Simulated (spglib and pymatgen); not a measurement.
# K$_{2}$ZnTe$_{2}$ structure problem

```yaml
crystal:
  lattice:
    - [-3.64352, 7.04663, 3.47540]
    - [3.64352, -7.04663, 3.47540]
    - [3.64352, 7.04663, -3.47540]
  atoms:
    - { symbol: K, position: [0.85947, 0.68350, 0.54297] }
    - { symbol: K, position: [0.14053, 0.31650, 0.45703] }
    - { symbol: K, position: [0.64053, 0.18350, 0.82403] }
    - { symbol: K, position: [0.35947, 0.81650, 0.17597] }
    - { symbol: Zn, position: [0.75000, 0.75000, 0.00000] }
    - { symbol: Zn, position: [0.25000, 0.25000, 0.00000] }
    - { symbol: Te, position: [0.60691, 0.69396, 0.30087] }
    - { symbol: Te, position: [0.39309, 0.30604, 0.69913] }
    - { symbol: Te, position: [0.89309, 0.19396, 0.08705] }
    - { symbol: Te, position: [0.10691, 0.80604, 0.91295] }
```

Problem. Write the same structure as an XYZ file.

Solution. 
```xyz
10
Lattice="-3.6435 7.0466 3.4754 3.6435 -7.0466 3.4754 3.6435 7.0466 -3.4754" Properties=species:S:1:pos:R:3 pbc="T T T"
K      1.3372     5.0661     3.4754
K      2.3063     1.9805     0.0000
K      1.3372     9.0272     0.0000
K      2.3063    -1.9805     3.4754
Zn     0.0000     0.0000     5.2131
Zn     0.0000     0.0000     1.7377
Te     1.4134     1.5067     3.4754
Te     2.2301     5.5399     0.0000
Te    -2.2301     5.5399     3.4754
Te     5.8736     1.5067     0.0000
```

Coordinates from mp-12535 of the Materials Project (computed, not measured). Analysis: spglib and pymatgen, 0.01 Å.
